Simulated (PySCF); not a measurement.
Gas-phase reaction: 4 NO + 3 F₂ = 2 NO₂ + 2 NF₃

Computed with PySCF and rigid-rotor harmonic-oscillator thermochemistry at 1 bar. Table values come from the NASA 1993 polynomials. After a fit of one offset per element over all species, the range-separated, M06-2X, PBE0/def2-QZVP and CCSD(T)/def2-TZVPP enthalpies, where run, lie to one side of the table for NF₃ (-20 kJ/mol): a fault of the table's entry, another state or a shared error of the levels is possible; this was not checked at source. † marks an energy on the PBE0/def2-TZVP geometry and frequencies; other levels use their own. CCSD(T) freezes the core. 6-31G* has spherical d functions here. Open shells (unrestricted): NO (multiplicity 2), NO₂ (multiplicity 2); the rest are closed-shell singlets. Spin-orbit splitting is ignored; it lowers the true energy and changes the entropy of NO. CCSD(T) isn't extrapolated to the basis-set limit.

Levels: a) BLYP/def2-TZVP†; b) CCSD(T)/def2-SVP†; c) PBE0/def2-TZVP; d) HF/6-31G*; e) CCSD(T)/def2-TZVPP†.

Problem. Order the levels by the distance of their ΔH°(298 K) from the table for this reaction, closest first.

Solution. e (+29 kJ), a (-57 kJ), b (+90 kJ), c (-120 kJ), d (+263 kJ)

The table gives -560 kJ. The order holds for this reaction alone, and for the 1993 entries, some of which have been revised since.
